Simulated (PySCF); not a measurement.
Gas-phase reaction: 2 SiHF + 2 Si2H5 → 2 c-Si3H6 + F2

Energies from PySCF, thermal terms from the rigid-rotor harmonic-oscillator model, ideal gas at 1 bar. † marks an energy on the PBE0/def2-TZVP geometry and frequencies; other levels use their own. CCSD(T) freezes the core. Open shells (unrestricted): Si2H5 (multiplicity 2); the rest are closed-shell singlets. SiHF, Si2H5, c-Si3H6: computed as isolated molecules; such fragments, hydroxides, amides, oligomers or adducts are transient or little studied in the gas. CCSD(T) isn't extrapolated to the basis-set limit; its ΔH°(298 K) is 364.8 kJ in def2-SVP and 380.5 kJ in def2-TZVPP. The harmonic model lacks anharmonicity and excited electronic states, which grow with temperature; levels with a mode under 35 cm⁻¹ are left out. Internal rotation in Si2H5 is treated as a harmonic vibration of one conformer, which makes the entropy rough.

ΔH° and ΔS° at 298 K: CCSD(T)/def2-SVP† 365 kJ, -245 J/K; CCSD(T)/def2-TZVPP† 381 kJ, -245 J/K; HF/def2-TZVP† 579 kJ, -245 J/K; PBE/def2-SVP 266 kJ, -244 J/K; LDA/def2-TZVP† 244 kJ, -245 J/K.

Question: With the heat capacities included, give log10 K (1 bar) at 500, 800, 1800, 2000, 2500 K from CCSD(T)/def2-SVP†, CCSD(T)/def2-TZVPP†, HF/def2-TZVP†, PBE/def2-SVP, LDA/def2-TZVP†.

Answer: 
```json
[
 {"T (K)": "500", "CCSD(T)/def2-SVP†": "-50.8", "CCSD(T)/def2-TZVPP†": "-52.4", "HF/def2-TZVP†": "-73.2", "PBE/def2-SVP": "-40.5", "LDA/def2-TZVP†": "-38.2"},
 {"T (K)": "800", "CCSD(T)/def2-SVP†": "-36.3", "CCSD(T)/def2-TZVPP†": "-37.3", "HF/def2-TZVP†": "-50.3", "PBE/def2-SVP": "-29.8", "LDA/def2-TZVP†": "-28.4"},
 {"T (K)": "1800", "CCSD(T)/def2-SVP†": "-22.4", "CCSD(T)/def2-TZVPP†": "-22.9", "HF/def2-TZVP†": "-28.7", "PBE/def2-SVP": "-19.5", "LDA/def2-TZVP†": "-18.9"},
 {"T (K)": "2000", "CCSD(T)/def2-SVP†": "-21.3", "CCSD(T)/def2-TZVPP†": "-21.7", "HF/def2-TZVP†": "-26.9", "PBE/def2-SVP": "-18.6", "LDA/def2-TZVP†": "-18.1"},
 {"T (K)": "2500", "CCSD(T)/def2-SVP†": "-19.2", "CCSD(T)/def2-TZVPP†": "-19.5", "HF/def2-TZVP†": "-23.7", "PBE/def2-SVP": "-17.0", "LDA/def2-TZVP†": "-16.6"}
]
```
